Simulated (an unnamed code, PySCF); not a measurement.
Gas-phase reaction in SMILES: [CH2-][Si](C)(C)N → C[Si](C)(C)[NH-]
Structures are relaxed separately at B3LYP-D3(BJ)/def2-TZVP in the unnamed code, one conformer each, not searched for the lowest. Frequencies are from PySCF.

Wanted: isomerisation energy (0 K, with B3LYP-D3(BJ) harmonic zero-point energies), in kcal/mol. Valence correlation only, unless marked. No spin-orbit coupling. Non-relativistic. Anions need diffuse functions: aug- sets have them; def2-D sets add few; the other sets have none. CBS(X,Y): correlation extrapolated as X^-3; Hartree-Fock from the larger set. The bracket is a focal-point correction in the basis named.

| level | program | isomerisation energy (kcal/mol) | minus last row |
|---|---|---|---|
| HF/cc-pVTZ | unnamed code | -12.5 | -0.5 |
| HF/cc-pwCVTZ | unnamed code | -12.9 | -0.9 |
| BHLYP-D3(BJ)/def2-TZVPD | unnamed code + dftd3 | -12.2 | -0.2 |
| B2GP-PLYP-D4/def2-TZVPD | unnamed code + dftd4 | -13.0 | -1.0 |
| RI-MP2/cc-pV(Q+d)Z | unnamed code | -13.2 | -1.2 |
| CCSD/aug-cc-pV(D+d)Z | unnamed code | -12.0 | 0.0 |
| RI-MP2/CBS(aug-cc-pV(T+d)Z,aug-cc-pV(Q+d)Z)+[CCSD(T)-MP2]/aug-cc-pV(T+d)Z | unnamed code | -12.0 | 0.0 |
